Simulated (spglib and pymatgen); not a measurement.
Space group P6₃cm (No. 185); a = 6.3672 Å, b = 6.3672 Å, c = 12.3480 Å, α = 90.00°, β = 90.00°, γ = 120.00°

```tsv
atom	site	symmetry	x	y	z
Gd	4b	3..	0.3333	0.6667	0.4613
Gd	2a	3.m	0.0000	0.0000	0.4972
In	6c	..m	0.3335	0.3335	0.2267
O	6c	..m	0.3069	0.3069	0.3966
O	6c	..m	0.3605	0.3605	0.0581
O	2a	3.m	0.0000	0.0000	0.1972
O	4b	3..	0.3333	0.6667	0.2525
```

**Question.** Generate every atomic position in the conventional cell.

**Answer.** 30 atoms, in fractional coordinates:

| atom | x | y | z |
|---|---|---|---|
| Gd | 0.3333 | 0.6667 | 0.4613 |
| Gd | 0.3333 | 0.6667 | 0.9613 |
| Gd | 0.6667 | 0.3333 | 0.4613 |
| Gd | 0.6667 | 0.3333 | 0.9613 |
| Gd | 0.0000 | 0.0000 | 0.4972 |
| Gd | 0.0000 | 0.0000 | 0.9972 |
| In | 0.0000 | 0.3335 | 0.7267 |
| In | 0.0000 | 0.6665 | 0.2267 |
| In | 0.3335 | 0.0000 | 0.7267 |
| In | 0.3335 | 0.3335 | 0.2267 |
| In | 0.6665 | 0.0000 | 0.2267 |
| In | 0.6665 | 0.6665 | 0.7267 |
| O | 0.0000 | 0.3069 | 0.8966 |
| O | 0.0000 | 0.6931 | 0.3966 |
| O | 0.3069 | 0.0000 | 0.8966 |
| O | 0.3069 | 0.3069 | 0.3966 |
| O | 0.6931 | 0.0000 | 0.3966 |
| O | 0.6931 | 0.6931 | 0.8966 |
| O | 0.0000 | 0.3605 | 0.5581 |
| O | 0.0000 | 0.6395 | 0.0581 |
| O | 0.3605 | 0.0000 | 0.5581 |
| O | 0.3605 | 0.3605 | 0.0581 |
| O | 0.6395 | 0.0000 | 0.0581 |
| O | 0.6395 | 0.6395 | 0.5581 |
| O | 0.0000 | 0.0000 | 0.1972 |
| O | 0.0000 | 0.0000 | 0.6972 |
| O | 0.3333 | 0.6667 | 0.2525 |
| O | 0.3333 | 0.6667 | 0.7525 |
| O | 0.6667 | 0.3333 | 0.2525 |
| O | 0.6667 | 0.3333 | 0.7525 |

Structure: Materials Project mp-1212640, relaxed with DFT. Analysis: spglib and pymatgen, 0.01 Å.
